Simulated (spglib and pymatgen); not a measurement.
CsNa2: a form to analyse

An unreduced description of a crystal follows.

```xyz
12
Lattice="-3.7384 14.9299 -10.9274 -6.8553 3.6620 -1.1134 -3.9352 -3.7456 11.9094" Properties=species:S:1:pos:R:3 pbc="T T T"
Cs    -7.7282    14.4974    -6.5812
Cs    -4.5801     5.1683    -1.2812
Cs   -10.1841    12.1598     0.8514
Cs    -7.0360     2.8307     6.1515
Na    -7.2536     7.7353    -4.0614
Na   -10.4309    17.0005    -9.3911
Na    -5.4146    10.5369    -6.1696
Na    -7.1085     5.8949     2.6016
Na    -7.3822     8.6641    -0.2149
Na   -11.1410    13.2949    -3.5974
Na   -10.4786     7.6952     2.0542
Na    -7.6557    11.4332    -3.0313
```

Problem. What is the symmetry of this crystal? Give space group, standard cell and sites.

Solution. Hexagonal, point group 6/mmm, Pearson symbol hP12; the primitive cell holds 12 atoms. Sites, in one of the equivalent choices of origin:

Space group P6₃/mmc (No. 194); a = 7.8515 Å, b = 7.8515 Å, c = 13.0900 Å, α = 90.00°, β = 90.00°, γ = 120.00°

| atom | site | symmetry | x | y | z |
|---|---|---|---|---|---|
| Cs | 4f | 3m. | 0.3333 | 0.6667 | 0.0621 |
| Na | 2a | -3m. | 0.0000 | 0.0000 | 0.0000 |
| Na | 6h | mm2 | 0.3277 | 0.1639 | 0.2500 |

Structure: Materials Project mp-1095650, relaxed with DFT. (spglib and pymatgen; tolerance 0.01 Å.)
